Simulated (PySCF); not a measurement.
Bonds broken one at a time in the series C F-Cl. Gas-phase values, no solvent. Strings in code marks are SMILES.

All values below come from ωB97X-D3(BJ)/def2-TZVP // PBE0-D3(BJ)/def2-TZVP run with PySCF 2.14.0. 

| species | dipole moment (D) |
|---|---|
| whole molecule (`FC(F)(F)F`) | 0.00 |
| radical fragment (`F[C](F)F`) | 0.23 |
| whole molecule (`FC(F)(F)Cl`) | 0.37 |
| radical fragment (`F[C](F)Cl`) | 0.36 |
| whole molecule (`ClC(F)(F)Cl`) | 0.42 |
| radical fragment (`Cl[C](Cl)F`) | (withheld) |
| whole molecule (`FC(Cl)(Cl)Cl`) | 0.38 |
| whole molecule (`ClC(Cl)(Cl)Cl`) | (withheld) |

Q: Complete the blanks.

A: 
- radical fragment (`Cl[C](Cl)F`), dipole moment (D): 0.41
- whole molecule (`ClC(Cl)(Cl)Cl`), dipole moment (D): 0.00
